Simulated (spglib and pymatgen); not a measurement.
Space group C2/m (No. 12); a = 5.366 Å, b = 9.291 Å, c = 5.684 Å, α = γ = 90.00°, β = 108.28°

```
atom  site  symmetry       x       y       z
----  ----  --------  ------  ------  ------
Na      2c       2/m  0.5000  0.5000  0.5000
Na      4h         2  0.5000  0.1747  0.5000
Ni      4g         2  0.0000  0.1662  0.0000
Sb      2b       2/m  0.0000  0.5000  0.0000
O       4i         m  0.2502  0.0000  0.2043
O       8j         1  0.2271  0.3407  0.2044
```

### Question
Generate every atomic position in the conventional cell.

### Answer
24 atoms, in fractional coordinates:

```json
[
 {"atom": "Na", "x": "0.0000", "y": "0.0000", "z": "0.5000"},
 {"atom": "Na", "x": "0.5000", "y": "0.5000", "z": "0.5000"},
 {"atom": "Na", "x": "0.0000", "y": "0.3253", "z": "0.5000"},
 {"atom": "Na", "x": "0.0000", "y": "0.6747", "z": "0.5000"},
 {"atom": "Na", "x": "0.5000", "y": "0.1747", "z": "0.5000"},
 {"atom": "Na", "x": "0.5000", "y": "0.8253", "z": "0.5000"},
 {"atom": "Ni", "x": "0.0000", "y": "0.1662", "z": "0.0000"},
 {"atom": "Ni", "x": "0.0000", "y": "0.8338", "z": "0.0000"},
 {"atom": "Ni", "x": "0.5000", "y": "0.3338", "z": "0.0000"},
 {"atom": "Ni", "x": "0.5000", "y": "0.6662", "z": "0.0000"},
 {"atom": "Sb", "x": "0.0000", "y": "0.5000", "z": "0.0000"},
 {"atom": "Sb", "x": "0.5000", "y": "0.0000", "z": "0.0000"},
 {"atom": "O", "x": "0.2498", "y": "0.5000", "z": "0.7957"},
 {"atom": "O", "x": "0.2502", "y": "0.0000", "z": "0.2043"},
 {"atom": "O", "x": "0.7498", "y": "0.0000", "z": "0.7957"},
 {"atom": "O", "x": "0.7502", "y": "0.5000", "z": "0.2043"},
 {"atom": "O", "x": "0.2271", "y": "0.3407", "z": "0.2044"},
 {"atom": "O", "x": "0.2271", "y": "0.6593", "z": "0.2044"},
 {"atom": "O", "x": "0.2729", "y": "0.1593", "z": "0.7956"},
 {"atom": "O", "x": "0.2729", "y": "0.8407", "z": "0.7956"},
 {"atom": "O", "x": "0.7271", "y": "0.1593", "z": "0.2044"},
 {"atom": "O", "x": "0.7271", "y": "0.8407", "z": "0.2044"},
 {"atom": "O", "x": "0.7729", "y": "0.3407", "z": "0.7956"},
 {"atom": "O", "x": "0.7729", "y": "0.6593", "z": "0.7956"}
]
```

Structure: Materials Project mp-971678, relaxed with DFT. Worked out with spglib and pymatgen to 0.01 Å.
